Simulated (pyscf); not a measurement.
Optimised with ωB97X-D3(BJ)/def2-SVP in PySCF.

Question: HO–Ga(OH)–OH + SiH₄ -> HO–GaH–OH + HO–SiH₃
Surface: singlet. Broken: Ga–O, H–Si. Formed: Ga–H, O–Si. Give ΔE‡ and ΔE from ωB97M-D3(BJ)/def2-TZVP, relative to the separated reactants.

Answer: ΔE‡ = 4.6 kcal/mol, ΔE = -8.5 kcal/mol. Zero-point energy shifts the barrier by +1.8 kcal/mol. It is a four-centre exchange, with an imaginary mode of 229i cm⁻¹. On the reactant side the descent ends in a complex, 5.0 kcal/mol under the separated species and 6.5 kcal/mol under the saddle at ωB97X-D3(BJ)/def2-TZVP. On the product side the descent ends in an adduct with a Ga–O contact, 15.5 kcal/mol under the separated species and 24.2 kcal/mol under the saddle at ωB97X-D3(BJ)/def2-TZVP. What is counted as broken (Ga–O) persists as a longer contact in the product adduct; parting that adduct is a step of its own. At ωB97X-D3(BJ)/def2-TZVP the barrier from the zero used here is 1.5 kcal/mol. This is the saddle that the search found; another between the same sides may lie lower. Elements up to Kr have no core potential and no relativistic terms here.
